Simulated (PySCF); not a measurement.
Gas-phase reaction: 3 AlH3.NH3 + 2 N ⇌ 3 AlH + 5 NH3

Method: PySCF energies plus ideal-gas RRHO corrections (1 bar). † marks an energy on the PBE0/def2-TZVP geometry and frequencies. MP2 and CCSD(T) freeze the core. Open shells (unrestricted): N (multiplicity 4); the rest are closed-shell singlets. B3LYP is the form with VWN-RPA correlation. Adducts (AlH3.NH3) have no counterpoise correction, and HF, PBE, BLYP, B3LYP and PBE0 lack dispersion. AlH3.NH3: computed as isolated molecules; such fragments, hydroxides, amides, oligomers or adducts are transient or little studied in the gas. MP2 isn't extrapolated to the basis-set limit; its ΔH°(298 K) is -135.2 kJ in def2-SVP and -288.4 kJ in def2-TZVPP. CCSD(T) isn't extrapolated to the basis-set limit; its ΔH°(298 K) is -143.5 kJ in def2-SVP and -272.8 kJ in def2-TZVPP. The harmonic model lacks anharmonicity and excited electronic states, which grow with temperature; levels with a mode under 35 cm⁻¹ are left out.

ΔH° and ΔS° at 298 K: B3LYP/def2-TZVP† -364 kJ, 409 J/K; BLYP/def2-TZVP† -438 kJ, 409 J/K; CCSD(T)/def2-SVP† -143 kJ, 409 J/K; M06-2X/def2-TZVP† -328 kJ, 409 J/K; MP2/def2-SVP† -135 kJ, 409 J/K.

Task: With the heat capacities included, give log10 K (1 bar) at 800, 1000, 1200, 2000, 2500 K from B3LYP/def2-TZVP†, BLYP/def2-TZVP†, CCSD(T)/def2-SVP†, M06-2X/def2-TZVP†, MP2/def2-SVP†.

Result: 
```json
[
 {"T (K)": "800", "B3LYP/def2-TZVP†": "44.3", "BLYP/def2-TZVP†": "49.2", "CCSD(T)/def2-SVP†": "30.0", "M06-2X/def2-TZVP†": "42.0", "MP2/def2-SVP†": "29.4"},
 {"T (K)": "1000", "B3LYP/def2-TZVP†": "39.1", "BLYP/def2-TZVP†": "43.0", "CCSD(T)/def2-SVP†": "27.6", "M06-2X/def2-TZVP†": "37.3", "MP2/def2-SVP†": "27.2"},
 {"T (K)": "1200", "B3LYP/def2-TZVP†": "35.5", "BLYP/def2-TZVP†": "38.8", "CCSD(T)/def2-SVP†": "26.0", "M06-2X/def2-TZVP†": "34.0", "MP2/def2-SVP†": "25.6"},
 {"T (K)": "2000", "B3LYP/def2-TZVP†": "27.7", "BLYP/def2-TZVP†": "29.6", "CCSD(T)/def2-SVP†": "21.9", "M06-2X/def2-TZVP†": "26.8", "MP2/def2-SVP†": "21.7"},
 {"T (K)": "2500", "B3LYP/def2-TZVP†": "25.1", "BLYP/def2-TZVP†": "26.6", "CCSD(T)/def2-SVP†": "20.5", "M06-2X/def2-TZVP†": "24.3", "MP2/def2-SVP†": "20.3"}
]
```
